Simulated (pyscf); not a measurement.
Structures and frequencies: ωB97X-D3(BJ)/def2-SVP in PySCF.

SMILES: [OH][Zr]([OH])([OH])[N](C)C
```xyz
16

C     -1.6281    -1.2725    -0.1227
N     -0.7868    -0.7000    -1.1515
C     -0.7667    -1.4662    -2.3785
Zr     0.1538     1.0889    -0.8952
O     -1.0870     2.5290    -1.2845
O      1.6161     1.1171    -2.1657
O      0.6715     1.1873     0.9702
H     -1.3009    -2.2944     0.1580
H     -2.6892    -1.3409    -0.4389
H     -1.5931    -0.6572     0.7925
H     -0.1005    -0.9911    -3.1171
H     -1.7737    -1.5481    -2.8368
H     -0.3962    -2.4986    -2.2140
H     -1.8328     3.0778    -1.5197
H      2.3643     1.3603    -2.7087
H      0.9653     1.4523     1.8401
```

Task: What is the homolytic dissociation enthalpy (298 K, ωB97M-D3(BJ)/def2-TZVP) of the N–Zr bond of `[CH3][N]([CH3])[Zr]([OH])([OH])[OH]`, to H₃C–N•–CH₃ + [HO–Zr(OH)–OH]•?

Result: N–Zr to H₃C–N•–CH₃ + [HO–Zr(OH)–OH]•: 346.3 kJ/mol. The 7 functionals that were run give +329.0 (r²SCAN) to +368.8 kJ/mol (ωB97X-D3(BJ)). The radicals are drawn with the spin at the cut bond; how far it spreads was not checked. H₃C–N•–CH₃ lies 42.8 kJ/mol over its isomer H₃C–CH•–NH₂ (electronic energy, ωB97M-D3(BJ)). Other isomers of [HO–Zr(OH)–OH]• were not searched in full and may lie lower. Open-shell species with a d-block atom are single-reference here; other states, and whether the spin sits on metal or ligand, were not checked. Elements past Kr carry the def2 core potentials, without spin-orbit coupling.
